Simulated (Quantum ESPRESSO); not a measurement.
# VSb: parallel and opposed starts

Aim: find out which collinear order of VSb costs least.

Main program and level: Quantum ESPRESSO 7.5; PBE; plane waves with GBRV 1.5 PBE potentials, no spin-orbit coupling.

Most raw output is cut from this account.

### Step 1. The starting structure

Symmetry: P6_3/mmc, No. 194, hexagonal system. Conventional cell: a = 4.140 Å, b = 4.140 Å, c = 5.591 Å, α = 90.00°, β = 90.00°, γ = 120.00°. V has 6 Sb at 2.77 Å and 2 V at 2.80 Å nearest. Sb has 6 V at 2.77 Å nearest. Farther neighbours are not listed.

Coordinates:

```cif
data_structure
_symmetry_space_group_name_H-M 'P 1'
_symmetry_Int_Tables_number 1
_cell_length_a 4.1401
_cell_length_b 4.1401
_cell_length_c 5.5909
_cell_angle_alpha 90.000
_cell_angle_beta 90.000
_cell_angle_gamma 120.000
_cell_volume 82.99
loop_
_atom_site_label
_atom_site_type_symbol
_atom_site_fract_x
_atom_site_fract_y
_atom_site_fract_z
_atom_site_occupancy
V1 V 0.00000 0.00000 0.00000 1
V2 V 0.00000 0.00000 0.50000 1
Sb3 Sb 0.66667 0.33333 0.25000 1
Sb4 Sb 0.33333 0.66667 0.75000 1
```

The cell comes from Materials Project 2023-11-01, a database of computed structures, and need not be the stable phase.

### Step 2. Run 1 (ferro ++)

The signs are those of the starting moments on the seeded atoms, the atoms that are given a moment.

ASE passes magmoms on as starting_magnetization. pw.x reads values of 1 or more as Bohr magnetons; where all are smaller, it reads them as fractions of the valence charge.

Contents of pw.py:

```python
from ase import Atoms
from ase.calculators.espresso import Espresso, EspressoProfile

atoms = Atoms(['V', 'V', 'Sb', 'Sb'],
    cell=[[4.14005783, 0.0, 0.0],
         [-2.07002891, 3.58539525, 0.0],
         [0.0, 0.0, 5.590919]],
    scaled_positions=[[0.0, 0.0, 0.0],
         [0.0, 0.0, 0.5],
         [0.66666667, 0.33333333, 0.25],
         [0.33333333, 0.66666667, 0.75]],
    pbc=True,
    magmoms=[1.5, 1.5, 0.0, 0.0])
input_data = {
    'control': {'calculation': 'scf', 'prefix': 'pwscf', 'outdir': './tmp', 'disk_io': 'nowf'},
    'system': {'ecutwfc': 40.0, 'ecutrho': 280.0, 'nbnd': 39, 'occupations': 'smearing', 'smearing': 'fd', 'degauss': 0.00367493, 'nspin': 2},
    'electrons': {'conv_thr': 8e-09, 'electron_maxstep': 150, 'mixing_beta': 0.3},
}
atoms.calc = Espresso(
    profile=EspressoProfile(command='mpirun -n 4 pw.x -nk 4', pseudo_dir='pseudo'),
    pseudopotentials={'Sb': 'sb_pbe_v1.4.uspp.F.UPF', 'V': 'v_pbe_v1.4.uspp.F.UPF'},
    input_data=input_data,
    kpts=(8, 8, 8),
    koffset=(0, 0, 0))
atoms.get_potential_energy()
energy = atoms.calc.results['free_energy']
print(f'free energy: {energy:.6f} eV')
print('site moments (muB):', atoms.get_magnetic_moments().round(3))
```

Contents of espresso.pwi:

```
&CONTROL
   calculation      = 'scf'
   outdir           = './tmp'
   prefix           = 'pwscf'
   disk_io          = 'nowf'
   pseudo_dir       = 'pseudo'
/
&SYSTEM
   nbnd             = 39
   ecutwfc          = 40.0
   ecutrho          = 280.0
   occupations      = 'smearing'
   degauss          = 0.00367493
   smearing         = 'fd'
   nspin            = 2
   starting_magnetization(1) = 1.5
   starting_magnetization(2) = 0.0
   ntyp             = 2
   nat              = 4
   ibrav            = 0
/
&ELECTRONS
   electron_maxstep = 150
   conv_thr         = 8e-09
   mixing_beta      = 0.3
/
&IONS
/
&CELL
/
&FCP
/
&RISM
/
ATOMIC_SPECIES
V  50.9415 v_pbe_v1.4.uspp.F.UPF
Sb  121.76 sb_pbe_v1.4.uspp.F.UPF

K_POINTS automatic
8 8 8  0 0 0

CELL_PARAMETERS angstrom
4.14005783000000 0.00000000000000 0.00000000000000
-2.07002891000000 3.58539525000000 0.00000000000000
0.00000000000000 0.00000000000000 5.59091900000000

ATOMIC_POSITIONS angstrom
V  0.0000000000 0.0000000000 0.0000000000  
V  0.0000000000 0.0000000000 2.7954595000  
Sb  2.0700289374 1.1951317380 1.3977297500  
Sb  -0.0000000174 2.3902635120 4.1931892500
```

Command:

```sh
OMP_NUM_THREADS=1 python3 pw.py > pw.log
```

Elapsed: 32 s, on 4 MPI ranks of Intel Xeon 6975P-C (Granite Rapids), shared host; peak memory 0.67 GiB; 2.1 min of CPU time.

Spin moment in the atom's sphere by atom:

| atom | spin moment in the atom's sphere (μB) |
| --- | --- |
| V1 | 1.38 |
| V2 | 1.38 |
| Sb3 | -0.08 |
| Sb4 | -0.08 |

This step gave:

```
smearing term TS       : 0.02918 eV
magnetization          : 2.923 μB
absolute magnetization : 3.352 μB
final state            : ferromagnetic
```

### Step 3. Run 2, typed as antiferro q=(0,1/2,0) +−−+

This order needs a doubled cell of 8 atoms. The wavevector q is in fractions of the reciprocal vectors of the crystal's primitive cell, as the cells of these inputs are built from it; moments change sign between cells as cos(2π q·R).

Contents of pw.py:

```python
from ase import Atoms
from ase.calculators.espresso import Espresso, EspressoProfile

atoms = Atoms(['V', 'V', 'V', 'V', 'Sb', 'Sb', 'Sb', 'Sb'],
    cell=[[4.14005783, 0.0, 0.0],
         [-4.14005783, 7.1707905, 0.0],
         [0.0, 0.0, 5.590919]],
    scaled_positions=[[0.0, 0.0, 0.0],
         [0.0, 0.5, 0.0],
         [0.0, 0.0, 0.5],
         [0.0, 0.5, 0.5],
         [0.66666667, 0.16666666, 0.25],
         [0.66666667, 0.66666667, 0.25],
         [0.33333333, 0.33333334, 0.75],
         [0.33333333, 0.83333334, 0.75]],
    pbc=True,
    magmoms=[1.5, -1.5, -1.5, 1.5, 0.0, 0.0, 0.0, 0.0])
input_data = {
    'control': {'calculation': 'scf', 'prefix': 'pwscf', 'outdir': './tmp', 'disk_io': 'nowf'},
    'system': {'ecutwfc': 40.0, 'ecutrho': 280.0, 'nbnd': 70, 'occupations': 'smearing', 'smearing': 'fd', 'degauss': 0.00367493, 'nspin': 2},
    'electrons': {'conv_thr': 1.6e-08, 'electron_maxstep': 150, 'mixing_beta': 0.3},
}
atoms.calc = Espresso(
    profile=EspressoProfile(command='mpirun -n 4 pw.x -nk 4', pseudo_dir='pseudo'),
    pseudopotentials={'Sb': 'sb_pbe_v1.4.uspp.F.UPF', 'V': 'v_pbe_v1.4.uspp.F.UPF'},
    input_data=input_data,
    kpts=(8, 4, 8),
    koffset=(0, 0, 0))
atoms.get_potential_energy()
energy = atoms.calc.results['free_energy']
print(f'free energy: {energy:.6f} eV')
print('site moments (muB):', atoms.get_magnetic_moments().round(3))
```

Command:

```sh
OMP_NUM_THREADS=1 python3 pw.py > pw.log
```

Run time: 3.3 min. Hardware: 4 MPI ranks; peak memory 1.5 GiB; 13 min of CPU time.

Spin moment in the atom's sphere by atom:

| atom | spin moment in the atom's sphere (μB) |
| --- | --- |
| V1 | 1.70 |
| V2 | -1.70 |
| V3 | -1.70 |
| V4 | 1.70 |
| Sb5 | 0.00 |
| Sb6 | 0.00 |
| Sb7 | 0.00 |
| Sb8 | 0.00 |

Read from the output:

```yaml
smearing_term_ts: 0.05897 eV
magnetization: 0 μB
absolute_magnetization: 8.186 μB
final_state: antiferromagnetic
```

### Step 4. Run 3 (antiferro q=(0,1/2,0) +−+−)

The cell is doubled to 8 atoms to hold this order.

pw.py: that of step 3 with these lines changed.

```diff
@@ -16,3 +16,3 @@
     pbc=True,
-    magmoms=[1.5, -1.5, -1.5, 1.5, 0.0, 0.0, 0.0, 0.0])
+    magmoms=[1.5, -1.5, 1.5, -1.5, 0.0, 0.0, 0.0, 0.0])
 input_data = {
```

Command:

```sh
OMP_NUM_THREADS=1 python3 pw.py > pw.log
```

Run time: 4.1 min. Hardware: 4 MPI ranks; peak memory 1.5 GiB.

Spin moment in the atom's sphere by atom:

| atom | spin moment in the atom's sphere (μB) |
| --- | --- |
| V1 | 1.25 |
| V2 | -1.25 |
| V3 | 1.25 |
| V4 | -1.25 |
| Sb5 | -0.02 |
| Sb6 | 0.02 |
| Sb7 | 0.02 |
| Sb8 | -0.02 |

Numbers from this step:

```yaml
smearing_term_ts: 0.08230 eV
magnetization: 0 μB
absolute_magnetization: 6.07 μB
final_state: antiferromagnetic
```

### Step 5. Run 4, typed as antiferro +−

Contents of pw.py:

```python
from ase import Atoms
from ase.calculators.espresso import Espresso, EspressoProfile

atoms = Atoms(['V', 'V', 'Sb', 'Sb'],
    cell=[[4.14005783, 0.0, 0.0],
         [-2.07002891, 3.58539525, 0.0],
         [0.0, 0.0, 5.590919]],
    scaled_positions=[[0.0, 0.0, 0.0],
         [0.0, 0.0, 0.5],
         [0.66666667, 0.33333333, 0.25],
         [0.33333333, 0.66666667, 0.75]],
    pbc=True,
    magmoms=[1.5, -1.5, 0.0, 0.0])
input_data = {
    'control': {'calculation': 'scf', 'prefix': 'pwscf', 'outdir': './tmp', 'disk_io': 'nowf'},
    'system': {'ecutwfc': 40.0, 'ecutrho': 280.0, 'nbnd': 37, 'occupations': 'smearing', 'smearing': 'fd', 'degauss': 0.00367493, 'nspin': 2},
    'electrons': {'conv_thr': 8e-09, 'electron_maxstep': 150, 'mixing_beta': 0.3},
}
atoms.calc = Espresso(
    profile=EspressoProfile(command='mpirun -n 4 pw.x -nk 4', pseudo_dir='pseudo'),
    pseudopotentials={'Sb': 'sb_pbe_v1.4.uspp.F.UPF', 'V': 'v_pbe_v1.4.uspp.F.UPF'},
    input_data=input_data,
    kpts=(8, 8, 8),
    koffset=(0, 0, 0))
atoms.get_potential_energy()
energy = atoms.calc.results['free_energy']
print(f'free energy: {energy:.6f} eV')
print('site moments (muB):', atoms.get_magnetic_moments().round(3))
```

Command:

```sh
OMP_NUM_THREADS=1 python3 pw.py > pw.log
```

It took 43 s on 4 MPI ranks; peak memory 0.72 GiB.

Numbers from this step:

```yaml
smearing_term_ts: 0.06355 eV
magnetization: 0 μB
absolute_magnetization: 3.865 μB
final_state: antiferromagnetic
largest_moment: 1.636 μB
```

### Step 6. Run 5, typed as no spin polarisation

pw.py: that of step 5 with these lines changed.

```diff
@@ -11,7 +11,6 @@
          [0.33333333, 0.66666667, 0.75]],
-    pbc=True,
-    magmoms=[1.5, -1.5, 0.0, 0.0])
+    pbc=True)
 input_data = {
     'control': {'calculation': 'scf', 'prefix': 'pwscf', 'outdir': './tmp', 'disk_io': 'nowf'},
-    'system': {'ecutwfc': 40.0, 'ecutrho': 280.0, 'nbnd': 37, 'occupations': 'smearing', 'smearing': 'fd', 'degauss': 0.00367493, 'nspin': 2},
+    'system': {'ecutwfc': 40.0, 'ecutrho': 280.0, 'nbnd': 37, 'occupations': 'smearing', 'smearing': 'fd', 'degauss': 0.00367493},
     'electrons': {'conv_thr': 8e-09, 'electron_maxstep': 150, 'mixing_beta': 0.3},
@@ -27,2 +26 @@
 print(f'free energy: {energy:.6f} eV')
-print('site moments (muB):', atoms.get_magnetic_moments().round(3))
```

Command:

```sh
OMP_NUM_THREADS=1 python3 pw.py > pw.log
```

Elapsed: 14 s, on 4 MPI ranks; peak memory 0.56 GiB; 54 s of CPU time.

Numbers from this step:

```
smearing term TS : 0.08672 eV
final state      : non-magnetic (no spin polarisation)
```

### Step 7. What a mistake does

One input was spoiled on purpose, to see how the program answers.

Contents of pw.in:

```
&CONTROL
  calculation = 'scf'
  prefix = 'pwscf'
  outdir = './tmp'
  pseudo_dir = './pseudo'
  disk_io = 'nowf'
/
&SYSTEM
  ibrav = 0
  nat = 4
  ntyp = 2
  ecutwfc = 40
  ecutrho = 120
  nbnd = 39
  occupations = 'smearing'
  smearing = 'fd'
  degauss = 0.00367493
  nspin = 2
  starting_magnetization(1) = 0.1154
  starting_magnetization(2) = 0
/
&ELECTRONS
  conv_thr = 8d-09
  electron_maxstep = 75
  mixing_beta = 0.3
/
ATOMIC_SPECIES
V      50.9415 v_pbe_v1.4.uspp.F.UPF
Sb    121.7600 sb_pbe_v1.4.uspp.F.UPF
CELL_PARAMETERS angstrom
   4.1400578263    0.0000000000    0.0000000000
  -2.0700289132    3.5853952507    0.0000000000
   0.0000000000    0.0000000000    5.5909190000
ATOMIC_POSITIONS crystal
V       0.0000000000    0.0000000000    0.0000000000
V       0.0000000000    0.0000000000    0.5000000000
Sb      0.6666666700    0.3333333300    0.2500000000
Sb      0.3333333300    0.6666666700    0.7500000000
K_POINTS automatic
8 8 8 0 0 0
```

Command:

```sh
OMP_NUM_THREADS=1 mpirun -n 4 pw.x -nk 4 -in pw.in > pw.out
```

Elapsed: 26 s, on 4 MPI ranks; peak memory 0.43 GiB.

The run converged, but its input is faulty, so its numbers are not to be trusted.

The fault in the input: a density cutoff far too low.

Side by side:

| quantity | this run | same start on sound input | difference |
| --- | --- | --- | --- |
| largest moment (μB) | 1.3786 | 1.3765 | 0.00210 |
| magnetization (μB) | 2.933 | 2.923 | 0.01000 |
| absolute magnetization (μB) | 3.358 | 3.352 | 0.00600 |

### Step 8. The states side by side

An order is kept where moments of 0.15 μB or more survive with the typed signs; meshes match where a doubled cell samples the same k points as the first cell.

Orders:

| start | final state | typed order kept | energy over the lowest (meV a seeded atom) | largest site moment (μB) | net moment (μB a cell of the first run) | mesh matched | CPU time (s) |
| --- | --- | --- | --- | --- | --- | --- | --- |
| ferro ++ | ferromagnetic | yes | 40.99 | 1.376 | 2.923 | yes | 123.8 |
| antiferro q=(0,1/2,0) +--+ | antiferromagnetic | yes | 0 | 1.705 | 0 | yes | 784.1 |
| antiferro q=(0,1/2,0) +-+- | antiferromagnetic | yes | 96.2 | 1.252 | 0 | yes | 990.5 |
| antiferro +- | antiferromagnetic | yes | 47.12 | 1.636 | 0 | yes | 171.7 |
| no spin polarisation | non-magnetic | - | 211.6 | 0 | 0 | yes | 54.14 |

### Step 9. Summary of results

```
lowest state found      : antiferromagnetic (from antiferro q=(0,1/2,0) +--+)
largest site moment     : 1.70 μB
next state with moments : ferromagnetic, 41.0 meV a seeded atom higher
state without moments   : 212 meV a seeded atom higher
```

What this shows: Only these 5 starts were compared; other wavevectors, canted and longer-period orders were not.

[Logs and program files are shortened in this print: banners, set-up blocks, solver, clock and traceback lines can be left out without a mark of their own.]

[Logs are printed without paths, hosts, clocks, repeated set-up lines and the standing remarks that a program may print on its own settings, such as how far it seeks lower states.]

[Hosts, paths, dates, database ids (printed as entryN), source tags and the programs' standing remarks are cut or masked in the printed files.]

[Where a cell is said to come from a database of computed structures, the database is the Materials Project.]
